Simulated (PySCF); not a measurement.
Gas-phase reaction: 2 SiSe + 6 O → 2 SeO2 + Si2O2

Computed with PySCF and rigid-rotor harmonic-oscillator thermochemistry at 1 bar. † marks an energy on the PBE0/def2-TZVP geometry and frequencies; other levels use their own. 6-31G* has spherical d functions here. Open shells (unrestricted): O (multiplicity 3); the rest are closed-shell singlets. Spin-orbit splitting is ignored; it lowers the true energy and changes the entropy of O. B3LYP is the form with VWN-RPA correlation. Se: all electrons, no relativistic terms. Si2O2: computed as isolated molecules; such fragments, hydroxides, amides, oligomers or adducts are transient or little studied in the gas.

B3LYP/6-31G* gives ΔH°(298 K) = -2219 kJ.

Q: What do r2SCAN/def2-TZVP†, BLYP/def2-TZVP†, PBE/def2-SVP give?

A: r2SCAN/def2-TZVP†: -2452 kJ; BLYP/def2-TZVP†: -2526 kJ; PBE/def2-SVP: -2561 kJ. For scale, ΔH°(298 K) is -2219 kJ at this level, -2408 kJ at ωB97M-V/def2-TZVP†, and runs from -4480 to -697 kJ over the 20 levels computed († marks an energy on the PBE0/def2-TZVP geometry).
